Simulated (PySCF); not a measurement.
Excitations are Tamm–Dancoff values on a coarser integration grid. The basis has no diffuse functions, so Rydberg states are missing or too high.

Z-matrix (Å, degrees):
```
O
C 1 1.4131
H 2 1.0969 1 107.32
H 2 1.1023 3 109.59 1 -119.34
H 2 1.1037 3 109.47 4 -120.19
C 1 1.4131 2 114.03 3 -178.23
H 6 1.0968 1 107.31 2 178.40
H 6 1.1023 7 109.59 1 119.34
H 6 1.1037 7 109.48 8 120.20
Ga 1 2.1381 2 116.69 3 41.05
H 10 1.5793 1 96.67 2 -170.59
H 10 1.5794 11 119.77 7 -124.54
H 10 1.5851 11 118.06 7 78.65
```
Charge 0, multiplicity 1.

**Question.** Predict the brightest of the four lowest singlets (TDA), S1 oscillator strength and dipole moment from PySCF with PBE0-D3(BJ)/def2-TZVP // PBE0-D3(BJ)/def2-SVP.

**Answer.** 
```yaml
brightest of the four lowest singlets (TDA): 7.70 eV
S1 oscillator strength: 0.004
dipole_moment: 4.18 D
```
